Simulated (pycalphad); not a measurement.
Computed with pycalphad from the COST 507 light-alloy database (1999), at 1 atm. The database dates from 1999; later assessments differ in places, in temperatures and in the compounds included. Phase fractions are per mole of atoms.

### Question
Give the equilibrium state of Zn-0.65Sn (at.%) at 550 K.

### Answer
HCP_ZN, fraction 0.992, with 0.12 Sn at.%; LIQUID, fraction 0.008, with 69.7 Sn at.%.

### Question
Give the equilibrium state of Zn-0.65Sn (at.%) at 370 K.

### Answer
```
T = 370.00 K, P = 101325 Pa, N = 1 mol of atoms
G = -15632 J/mol, H = 1849 J/mol, S = 47.24 J/(mol K)  (SER reference)
chemical potentials (J/mol): Zn -15609, Sn -19165
phase             fraction      x(Zn)      x(Sn)
HCP_ZN              0.9935     1.0000   3.46e-05
BCT_A5              0.0065     0.0030     0.9970
```

HCP_ZN is hcp (Zn); BCT_A5 is bct (Sn).
